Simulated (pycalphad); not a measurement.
All values are pycalphad results on the COST 507 light-alloy database (1999) (1 atm), not direct measurements. The database dates from 1999; later assessments differ in places, in temperatures and in the compounds included. Phase fractions are per mole of atoms. Kinetics are ignored, which matters at the lower temperatures.

Q: Give the equilibrium state of Al-0.89Li-0.44Cu (at.%) at 267 °C.

A: fcc, fraction 0.989, with 0.81 Li, 0.09 Cu at.%; ALCULI_TB, fraction 0.011, with 8.0 Li, 32.0 Cu at.%.

Q: Give the equilibrium state of Al-0.89Li-0.44Cu (at.%) at 147 °C.

A: fcc, fraction 0.983, with 0.46 Li, <0.01 Cu at.%; ALCULI_T1, fraction 0.017, with 25.0 Li, 25.0 Cu at.%.

Database names, with the compositions (at.%) that they take in these runs: ALCULI_TB: Al 60 Cu 32 Li 8; ALCULI_T1: Al 50 Li 25 Cu 25.
